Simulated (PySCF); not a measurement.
Gas-phase reaction: InI3 + 2 InCl3 → 3 InI + 6 Cl

Energies from PySCF, thermal terms from the rigid-rotor harmonic-oscillator model, ideal gas at 1 bar. † marks an energy on the PBE0/def2-TZVP geometry and frequencies; other levels use their own. MP2 and CCSD(T) freeze the core. Open shells (unrestricted): Cl (multiplicity 2, electronic degeneracy 6); the rest are closed-shell singlets. Spin-orbit splitting is ignored; it lowers the true energy and changes the entropy of Cl. I, In: scalar-relativistic def2 core potential, no spin-orbit coupling. MP2 isn't extrapolated to the basis-set limit; its ΔH°(298 K) is 1628.3 kJ in def2-SVP and 1693.3 kJ in def2-TZVPP. CCSD(T) isn't extrapolated to the basis-set limit; its ΔH°(298 K) is 1511.5 kJ in def2-SVP and 1601.5 kJ in def2-TZVPP. The harmonic model lacks anharmonicity and excited electronic states, which grow with temperature; levels with a mode under 35 cm⁻¹ are left out. Soft modes under 120 cm⁻¹ make the harmonic entropy rough for InI3, InCl3.

ΔH° and ΔS° at 298 K: BLYP/def2-TZVP† 1448 kJ, 731 J/K; CCSD(T)/def2-SVP† 1512 kJ, 731 J/K; CCSD(T)/def2-TZVPP† 1601 kJ, 731 J/K; MP2/def2-SVP† 1628 kJ, 731 J/K; MP2/def2-TZVPP† 1693 kJ, 731 J/K; PBE/def2-SVP 1623 kJ, 725 J/K.

### Question
With the heat capacities included, give log10 K (1 bar) at 1200, 1400, 1800, 2000, 2500 K from BLYP/def2-TZVP†, CCSD(T)/def2-SVP†, CCSD(T)/def2-TZVPP†, MP2/def2-SVP†, MP2/def2-TZVPP†, PBE/def2-SVP.

### Answer
```json
[
 {"T (K)": "1200", "BLYP/def2-TZVP†": "-25.0", "CCSD(T)/def2-SVP†": "-27.8", "CCSD(T)/def2-TZVPP†": "-31.7", "MP2/def2-SVP†": "-32.9", "MP2/def2-TZVPP†": "-35.7", "PBE/def2-SVP": "-33.0"},
 {"T (K)": "1400", "BLYP/def2-TZVP†": "-16.1", "CCSD(T)/def2-SVP†": "-18.5", "CCSD(T)/def2-TZVPP†": "-21.8", "MP2/def2-SVP†": "-22.8", "MP2/def2-TZVPP†": "-25.2", "PBE/def2-SVP": "-23.0"},
 {"T (K)": "1800", "BLYP/def2-TZVP†": "-4.2", "CCSD(T)/def2-SVP†": "-6.0", "CCSD(T)/def2-TZVPP†": "-8.6", "MP2/def2-SVP†": "-9.4", "MP2/def2-TZVPP†": "-11.3", "PBE/def2-SVP": "-9.6"},
 {"T (K)": "2000", "BLYP/def2-TZVP†": "0.0", "CCSD(T)/def2-SVP†": "-1.7", "CCSD(T)/def2-TZVPP†": "-4.0", "MP2/def2-SVP†": "-4.7", "MP2/def2-TZVPP†": "-6.4", "PBE/def2-SVP": "-5.0"},
 {"T (K)": "2500", "BLYP/def2-TZVP†": "7.4", "CCSD(T)/def2-SVP†": "6.1", "CCSD(T)/def2-TZVPP†": "4.2", "MP2/def2-SVP†": "3.7", "MP2/def2-TZVPP†": "2.3", "PBE/def2-SVP": "3.4"}
]
```
